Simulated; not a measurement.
Input file for the program: U-wB97X-V/cc-pVTZ on CHF3 (SMILES FC(F)F), a point of a bond scan (R = 1.635 Å).

Input for the program:
```yaml
crystal:
  periodic: [false, false, false]
  atoms:
    - {symbol: F, position_ang: [1.11385345, -0.58534346, -0.10253967]}
    - {symbol: C, position_ang: [0.00642121, 0.02741019, 0.33826931]}
    - {symbol: F, position_ang: [-1.05857462, -0.68586080, -0.05315646]}
    - {symbol: F, position_ang: [-0.06256475, 1.24010295, -0.22812539]}
    - {symbol: H, position_ang: [0.03735826, 0.15947094, 1.96803204]}
basis:
  gaussian:
    orbitals: cc-pVTZ
hamiltonian:
  xc: {name: wB97X-V}
magnetization: {spin_polarized: true, initial_magnetization: 0}
```

Output:

```
WARN dft: RAYON_NUM_THREADS=1 ignored (pool sized by the plan → 1); use --threads N
Functional definition: wB97X-V
integrals: 0.05 GiB planned
662 factors; their error is unknown
integrals: 0.09 GiB planned
141 factors; integrals over basis functions are off by at most 1.4e-5 eV
mean field: 0.69 GiB planned
mean field evaluation 1: about -9199.6600 eV, gradient 3.1e1 eV
mean field evaluation 2: about -9199.3519 eV, gradient 3.5e1 eV
mean field evaluation 4: about -9202.4504 eV, gradient 2.9e-1 eV
mean field evaluation 8: about -9202.4307 eV, gradient 1.3e-2 eV
mean field -9202.43066389 eV, -338.1830892666 hartree, gradient 3.9e-5 eV, S^2 0.000000; 0 other end points of the search recorded, 0 dependent functions left out
reference -9202.43066291 eV, -338.1830892305 hartree; 17, 17 occupied and 117, 117 virtual orbitals, 662 factors
Total energy: -9202.43066291 eV, -338.1830892305 hartree
```

The run converged.

Cost: roughly 6 core-seconds.
